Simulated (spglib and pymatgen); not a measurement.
```cif
data_Eu4Mg4Si4
_chemical_formula_sum 'Eu4 Mg4 Si4'
_space_group_name_H-M_alt 'Pnma'
_space_group_IT_number 62
_space_group_name_Hall '-P 2ac 2n'
_cell_length_a 7.59580
_cell_length_b 4.50479
_cell_length_c 8.37157
_cell_angle_alpha 90.000
_cell_angle_beta 90.000
_cell_angle_gamma 90.000
loop_
_atom_site_label
_atom_site_type_symbol
_atom_site_symmetry_multiplicity
_atom_site_Wyckoff_symbol
_atom_site_fract_x
_atom_site_fract_y
_atom_site_fract_z
_atom_site_occupancy
Eu1 Eu 4 c 0.01603 0.25000 0.31658 1
Mg1 Mg 4 c 0.14470 0.25000 0.93575 1
Si1 Si 4 c 0.22305 0.75000 0.11059 1
```

Task: Decompose the zone-centre vibrations into irreducible representations and say which are IR or Raman active.

Result: Point group mmm, 12 atoms in the primitive cell, 36 modes. Γ = 6Ag + 3B1g + 6B2g + 3B3g + 3Au + 6B1u + 3B2u + 6B3u. Acoustic: B1u + B2u + B3u. IR active: 5B1u + 2B2u + 5B3u. Raman active: 6Ag + 3B1g + 6B2g + 3B3g. Silent: 3Au. (Labels as in phonopy's character tables, standard setting.)

Coordinates from mp-1102652 of the Materials Project (computed, not measured). By spglib and pymatgen, symprec 0.01 Å.
